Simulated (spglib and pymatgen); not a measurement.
```cif
data_Ge4Na4O16Yb4
_chemical_formula_sum 'Na4 Yb4 Ge4 O16'
_space_group_name_H-M_alt 'Pnma'
_space_group_IT_number 62
_space_group_name_Hall '-P 2ac 2n'
_cell_length_a 11.58707
_cell_length_b 6.54027
_cell_length_c 5.42042
_cell_angle_alpha 90.000
_cell_angle_beta 90.000
_cell_angle_gamma 90.000
loop_
_space_group_symop_operation_xyz
  'x, y, z'
  '-x, -y, -z'
  '-x+1/2, -y, z+1/2'
  'x+1/2, y, -z+1/2'
  'x+1/2, -y+1/2, -z+1/2'
  '-x+1/2, y+1/2, z+1/2'
  '-x, y+1/2, -z'
  'x, -y+1/2, z'
loop_
_atom_site_label
_atom_site_type_symbol
_atom_site_symmetry_multiplicity
_atom_site_Wyckoff_symbol
_atom_site_fract_x
_atom_site_fract_y
_atom_site_fract_z
_atom_site_occupancy
Na1 Na 4 b 0.00000 0.00000 0.50000 1
Yb1 Yb 4 c 0.22582 0.25000 0.00454 1
Ge1 Ge 4 c 0.39956 0.25000 0.44835 1
O1 O 4 c 0.10761 0.75000 0.27037 1
O2 O 8 d 0.33068 0.04050 0.29548 1
O3 O 4 c 0.04213 0.25000 0.17792 1
```

Task: Compute the powder pattern for Mo Kα radiation (λ = 0.71073 Å).

Result: Simulated powder pattern, Mo Kα, λ = 0.71073 Å (kinematic, ideal powder, no thermal factors, no anomalous dispersion; the 30 strongest lines at most, above 1 %, up to 2θ = 45°):

```tsv
2θ (°)	I/Imax (%)	hkl
7.03	36	(200)
8.30	19	(101)
10.39	78	(111)
12.48	40	(020)
12.97	22	(301)
14.34	19	(220)
14.40	100	(311)
15.00	23	(121)
15.07	20	(002)
15.42	15	(410)
16.65	11	(202)
19.61	21	(022)
20.20	16	(511)
20.55	17	(131)
20.69	8.1	(402)
20.86	31	(222)
21.63	15	(412)
22.12	15	(610)
22.88	30	(331)
23.54	8.9	(430)+(013)
23.82	12	(113)
24.68	13	(620)
25.11	12	(040)
25.87	20	(313)
25.94	8.4	(701)
26.88	9.7	(612)
28.88	8.0	(721)+(503)
31.51	11	(333)
34.22	8.9	(351)
35.37	11	(921)+(504)
```

Coordinates from mp-542295 of the Materials Project (computed, not measured). Worked out with spglib and pymatgen to 0.01 Å.
